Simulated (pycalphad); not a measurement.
All values are pycalphad results on the COST 507 light-alloy database (1999) (1 atm), not direct measurements. The database dates from 1999; later assessments differ in places, in temperatures and in the compounds included.

Molar enthalpy of Mg-13.44Zn-0.37Cu (at.%) in equilibrium (SER reference):

```csv
T (°C),H (kJ/mol),phases
777,27.96,liquid
737,26.55,liquid
697,25.12,liquid
657,23.68,liquid
617,22.23,liquid
577,20.81,liquid
557,20.10,liquid
537,19.40,liquid
497,16.49,liquid + hcp
457,14.00,liquid + hcp
417,11.98,liquid + hcp
377,10.23,hcp + liquid
337,6.05,hcp + MGZN
317,5.45,hcp + MGZN
297,4.85,hcp + MGZN
257,3.68,hcp + MGZN
217,2.54,hcp + MGZN
177,1.42,hcp + MGZN
137,0.33,hcp + MGZN
97,-0.74,hcp + MGZN
```

Cooling from 537 °C to 337 °C, across the freezing range, releases 13.3 kJ/mol, or 445 J/g. The slope is 35 J/(mol K) in the liquid and 30 J/(mol K) just below the solidus, where it includes any heat of precipitation. Liquidus 529 °C, solidus 346 °C. Changes were sought between steps of 20 K, so a narrower field can be missed.

Database names, with the compositions (at.%) that they take in these runs: MGZN: Zn 48-51 Mg 48 Cu 1-4.
